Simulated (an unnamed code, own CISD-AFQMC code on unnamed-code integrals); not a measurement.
AlF, SMILES `[F][Al]` (lower singlet) (charge 0, multiplicity 1). This singlet lies 3.28 eV below the relaxed triplet at the level composite: frozen-core CCSD(T) with HF/cc-pV5Z and the correlation energy extrapolated as X^-3 from cc-pVQZ and cc-pV5Z, plus CCSDT(Q) minus CCSD(T) in cc-pVTZ // B3LYP-D3(BJ)/def2-TZVP (unnamed code).

Z-matrix (Å, degrees):
```
F
Al 1 1.6716
```
Charge 0, spin multiplicity 1.

Frozen-core energies in cc-pVDZ from the unnamed code at a geometry from B3LYP-D3(BJ)/def2-TZVP; the HF reference has <S^2> = 0.00 and the T1 diagnostic is 0.017.

```
level                                                                             energy (Ha)  difference from CCSDTQ (mHa)
--------------------------------------------------------------------------------  -----------  ----------------------------
HF                                                                                 -341.42306                        253.34
MP2                                                                                -341.65835                         18.06
CCSD                                                                               -341.67130                          5.11
CCSD(T)                                                                            -341.67557                          0.84
CCSDT                                                                              -341.67589                          0.51
CCSDT(Q)                                                                           -341.67647                         -0.06
phaseless AFQMC, CISD trial (own CISD-AFQMC code on the unnamed code integrals; ±0.32 mHa)   -341.67687                         -0.46
CCSDTQ                                                                             -341.67641                          0.00
```
